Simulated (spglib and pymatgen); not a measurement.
YbCu₄Ni: cubic, a = 6.8945 Å, b = 6.8945 Å, c = 6.8945 Å, α = 90.00°, β = 90.00°, γ = 90.00°.

**Question.** Give the spacings of the planes (-1 0 1) and (210) and the angle between them.

**Answer.** d(-1 0 1) = 4.875 Å, d(210) = 3.083 Å, angle between normals 129.2°; both lie in the zone [-1 2 -1].

**Question.** Compute d for (203) and (2 3 -2) and their interplanar angle.

**Answer.** d(203) = 1.912 Å, d(2 3 -2) = 1.672 Å, angle between normals 97.7°; both lie in the zone [-9 10 6].

**Question.** Give the spacings of the planes (-2 2 3) and (-2 1 1) and the angle between them.

**Answer.** d(-2 2 3) = 1.672 Å, d(-2 1 1) = 2.815 Å, angle between normals 27.0°; both lie in the zone [-1 -4 2].

Coordinates from mp-1077341 of the Materials Project (computed, not measured). (spglib and pymatgen; tolerance 0.01 Å.)
